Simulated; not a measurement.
# Transmission past a defect: zigzag graphene nanoribbon (N = 2, H edges), Pt in place of one edge or surface C, part 2 of 4

Aim: how much does this defect scatter, and at which energies?

DFT PBE, plane waves, PAW; relaxation of a wire's period (the session's first sound run).

So far. Step 2 (The relaxed wire): The cell's length comes to 2.463 Å with an absolute moment of 0.41 μB a cell.

## 3. The perfect wire

This step: DFT PBE, plane waves, PAW; channels and complex bands of a perfect wire.

At the relaxed period the Bloch states of the perfect wire are found at each energy: those that move forward count the open channels, and those that decay describe how a disturbance dies away inside the wire itself. An energy step of 0.05 eV is too coarse for the program's thermal average, and saves time.

Input file input.yaml:

```yaml
crystal:
  lattice:
    - [11.98, 0.0, 0.0]
    - [0.0, 7.0, 0.0]
    - [0.0, 0.0, 2.4628266608]
  atoms:
    - { symbol: H, position: [0.291327004, 0.5, 0.0] }
    - { symbol: C, position: [0.382536655, 0.5, 0.0], spin: 0.11 }
    - { symbol: C, position: [0.617463339, 0.5, 0.0], spin: -0.11 }
    - { symbol: H, position: [0.708672991, 0.5, 0.0] }
    - { symbol: C, position: [0.439001745, 0.5, 0.5], spin: -0.07 }
    - { symbol: C, position: [0.560998266, 0.5, 0.5], spin: 0.07 }
magnetization:
  spin_polarized: true
kpoints:
  mp_grid: { grid: [1, 1, 33] }
scf:
  occupations: { method: fermi_dirac, width: 0.05 }
hamiltonian:
  xc: pbe
output:
  transmission:
    e_range: [-1.5, 1.5]
    de: 0.05
    kmesh: [1, 1]
    reduced_basis: true
    leads: [[0, 0]]
basis:
  ecutwfc: "340 eV"
```

The run is started by

```console
dft run input.yaml --threads 4 --pin off --max-ram 16384MiB --backend cpu --events-out ev --progress --plain --runs-dir out
```

Numbers of over 12 decimals in the logs are rounded to 6 here.

The log of the run:

```text
Warning: basis.ecutwfc = 340 eV is below the records' recommended 420 eV, and the density's cutoff is lower with it unless basis.ecutrho_ratio is high enough to keep the records' density cutoff: compare with a run at a higher cutoff
[...]
Crystal: 6 atoms, lattice volume = 206.533 Å³
Basis set: ecut = 340 eV, 2959 PW (Γ)
Bands: 16, of which v1, the nominal top of the filled ones, is band 9 counted from 1 (8 counted from 0)
Symmetry: 4 space group operations
[...]
k-points: 17 of 33
[...]
Starting moments: Σ|m| = 0.36 μB on 4 of 6 sites
[...]
SCF iter   1: F=—  HF=-1038.509208 eV  |F-HF|=—  |Δ(HF+E_count)|=         —  Δρ=3.17e-2 (↑3.17e-2 ↓3.17e-2)  dr2=8.91e0  dr2_m=2.28e-3  M=0.000 μB ∫|m|=0.174 μB  β_m=0.30  ethr=3.10e-3  ⟨swp⟩=6.9  Hψ=3532  notcnv=0  defer=6
[...]
SCF iter   2: F=—  HF=-1036.128979 eV  |F-HF|=—  |Δ(HF+E_count)|=    2.38e0  Δρ=1.96e-2 (↑1.96e-2 ↓1.96e-2)  dr2=2.94e0  dr2_m=1.36e-3  M=-0.000 μB ∫|m|=0.181 μB  β_m=0.30  ethr=3.10e-3  ⟨swp⟩=3.0  Hψ=1354  notcnv=0  defer=74
spin-set hold released at iteration 2 (site moments show no strong build): the magnetisation degrees of freedom join the quasi-Newton model from the next iteration; the mixer history was kept
SCF iter   3: F=—  HF=-1035.080560 eV  |F-HF|=—  |Δ(HF+E_count)|=    1.05e0  Δρ=5.80e-3 (↑5.80e-3 ↓5.80e-3)  dr2=1.51e-1  dr2_m=8.30e-4  M=0.000 μB ∫|m|=0.186 μB  β_m=0.30  ethr=3.10e-3  ⟨swp⟩=3.2  Hψ=1232  notcnv=0  defer=78
[...]
SCF iter  15: F=-1035.046298 eV  HF=-1035.046298 eV  |F-HF|=2.52e-10  |Δ(HF+E_count)|=   6.16e-9  Δρ=1.96e-7 (↑1.45e-7 ↓1.96e-7)  dr2=3.27e-10  dr2_m=1.91e-11  M=-0.000 μB ∫|m|=0.406 μB  ethr=2.10e-11  ⟨swp⟩=3.7  Hψ=1494  notcnv=0
SCF 1 converged in 15 iterations: F = -1035.046298 eV  dr2 = 3.27e-10
[...]
transmission: 6 of 36 steps passed
transmission: 9 of 36 steps passed
[...]
transmission: 36 of 36 steps passed
SCF converged after 15 iterations
Magnetization: -0.0000 μB (9.0000 up, 9.0000 down)
Absolute magnetization: 0.4061 μB (∫|ρ↑−ρ↓|, with the PAW one-centre terms)
[...]
Per-site moments (μB) at R_I (Å): [(-0.00133279, 0.450735), (0.034815, 0.450735), (-0.034815, 0.450735), (0.00133288, 0.450735), (-0.022723, 0.579554), (0.022724, 0.579554)]
Free energy (F): -1035.046298 eV
[...]
Internal energy: -1035.045360 eV  (E = F + TS)
E sigma→0 (E₀):  -1035.045829 eV
Entropy (-TS):   -0.000937 eV (-0.156 meV/atom)
Fermi energy:    -1.873095 eV
[...]
--- Band table (eV; the first three rows and the last of 34) ---
  k-point 0 ↑: bands = [... 5 lower, -7.5033, -5.9257, -5.8884, -5.7372, 1.0450, 1.6335, 1.7021, 1.9268, ... 3 higher]
  k-point 1 ↑: bands = [... 5 lower, -7.5744, -5.9919, -5.8685, -5.7468, 1.0641, 1.6360, 1.7232, 1.9481, ... 3 higher]
  k-point 2 ↑: bands = [... 5 lower, -7.7807, -6.1832, -5.8091, -5.7722, 1.1218, 1.6425, 1.7864, 2.0120, ... 3 higher]
  k-point 16 ↓: bands = [... 5 lower, -9.0658, -7.8991, -4.0928, -2.2457, -1.5224, 0.4978, 5.1143, 5.4881, ... 3 higher]
--- Transmission ---
  basis      : 593 plane waves across, 3 finite elements along
  points     : 1, standing for a mesh of 1 x 1
  energies   : 61 from -1.500000 to 1.500000 eV about the Fermi level, 0.050000 eV apart; the leads are filled to 0.000000 eV, and channels, transmission and decay are at 0.000000 eV
  crystal 0  : H2C4, at the sites [0, 0], period 2.4628 Å: whole cells are its period
    offset         : up to 0.0000 Å between an atom of the period and one for which it stands
    channels       : 0.000000e0 up, 0.000000e0 down
    conductance    : none, the energies end too early or step too widely for 300 K: set another output.transmission.e_range or a lower de, or, where they end at an eighth of basis.ecutwfc, a higher one
    slowest decay  : 0.0427 /Å at (0.0000, 0.0000)
```

The job ended after 35 s (4 threads of Arm Neoverse V1, shared host; peak memory 0.57 GiB).

Reading the cycles: dr2 is the Hartree energy of the density residual (eV), the measure of convergence; HF is the Harris–Foulkes estimate of the energy, which meets the free energy F at convergence.

This step gave:

* energy at zero smearing: -1035.0458 eV
* absolute moment: 0.4061 μB
* channels at the energy nearest the Fermi level, spin up: 0
* channels at the energy nearest the Fermi level, spin down: 0
* slowest decay in the lead at the energy nearest the Fermi level: 0.0427 Å⁻¹

Table of open channels of the lead by energy, zero at the Fermi level:

```
energy (eV)  spin up  spin down
      -1.50        1          1
      -1.40        1          1
      -1.30        1          1
      -1.20        1          1
      -1.10        1          1
      -1.00        1          1
      -0.90        1          1
      -0.80        1          1
      -0.65        1          1
      -0.55        1          1
      -0.45        1          1
      -0.35        2          2
      -0.25        2          2
      -0.15        0          0
      -0.05        0          0
       0.00        0          0
       0.05        0          0
       0.15        0          0
       0.25        2          2
       0.35        2          2
       0.45        1          1
       0.55        1          1
       0.65        1          1
       0.80        1          1
       0.90        1          1
       1.00        1          1
       1.10        1          1
       1.20        1          1
       1.30        1          1
       1.40        1          1
       1.50        1          1
```

Spin up; the slowest values at each energy, most degenerate partners merged, listed up to 1.5 1/Å. Table of Im kz of the slowest decaying states by energy, zero at the Fermi level:

```
energy (eV)  decay 1 (Å⁻¹)  decay 2 (Å⁻¹)  decay 3 (Å⁻¹)  decay 4 (Å⁻¹)
      -1.50          0.123          0.409          0.463          0.805
      -1.35          0.126          0.417          0.467          0.807
      -1.20          0.125          0.424          0.470          0.809
      -1.05          0.121          0.431          0.473           0.81
      -0.90          0.113          0.437          0.475          0.811
      -0.75         0.0993          0.443          0.478          0.811
      -0.60         0.0782          0.448          0.480          0.810
      -0.45         0.0351          0.453          0.481          0.809
      -0.30          0.457          0.483          0.808          0.843
      -0.15         0.0329          0.461          0.484          0.807
       0.00         0.0427          0.465          0.485          0.805
       0.15         0.0291          0.468          0.486          0.802
       0.30          0.471          0.487          0.800          0.833
       0.45         0.0551          0.474          0.487          0.796
       0.60         0.0881          0.476          0.487          0.793
       0.75          0.106          0.478          0.487          0.789
       0.90          0.118          0.480          0.486          0.775
       1.05          0.125          0.481          0.486          0.747
       1.20          0.128          0.482          0.485          0.718
       1.35          0.129          0.482          0.484          0.687
       1.50          0.126          0.481          0.483          0.655
```

Spin down; the slowest values at each energy, most degenerate partners merged, listed up to 1.5 1/Å. Table of Im kz of the slowest decaying states by energy, zero at the Fermi level:

```
energy (eV)  decay 1 (Å⁻¹)  decay 2 (Å⁻¹)  decay 3 (Å⁻¹)  decay 4 (Å⁻¹)
     -1.400          0.125          0.415          0.465          0.807
     -1.200          0.125          0.424          0.470          0.809
     -1.000          0.118          0.433          0.474          0.810
     -0.800          0.104          0.441          0.477          0.811
     -0.600         0.0782          0.448          0.480          0.810
     -0.400          0.454          0.482          0.809          0.844
     -0.200         0.0207          0.460          0.484          0.807
      0.000         0.0427          0.465          0.485          0.805
      0.200        0.00962          0.469          0.486          0.801
      0.400         0.0335          0.473          0.487          0.798
      0.600         0.0881          0.476          0.487          0.793
      0.800          0.111          0.479          0.487          0.788
      1.000          0.123          0.480          0.486          0.757
      1.200          0.128          0.482          0.485          0.718
      1.400          0.128          0.482          0.483          0.677
```

At the computed energy nearest the Fermi level there are 0 spin-up and 0 spin-down channels.

(Continued in part 3 of 4.)

[Logs are printed without paths, hosts, clocks, repeated set-up lines and the standing remarks that a program may print on its own settings, such as how far it seeks lower states.]

[Hosts, paths, dates, database ids (printed as entryN), source tags and the programs' standing remarks are cut or masked in the printed files.]
